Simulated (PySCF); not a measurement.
Method: PBE0-D3(BJ)/def2-TZVPD (PySCF). Isolated molecules, 0 K electronic values unless said otherwise. One relaxed conformer stands for a flexible species; it need not be the lowest. 

Reference species (SMILES): `[SH][Al-][F]` (lower singlet; F–Al–S–H torsion 0°) (charge -1, multiplicity 1).

```yaml
HOMO: -0.48 eV
```

Changed species: `[F][Al-][F]` (lower singlet) (X = fluoro, multiplicity 1; the reference has X = mercapto, multiplicity 1).

### Question
What does the change do to the HOMO?

### Answer
the HOMO goes up by 0.22 eV, to -0.26 eV.
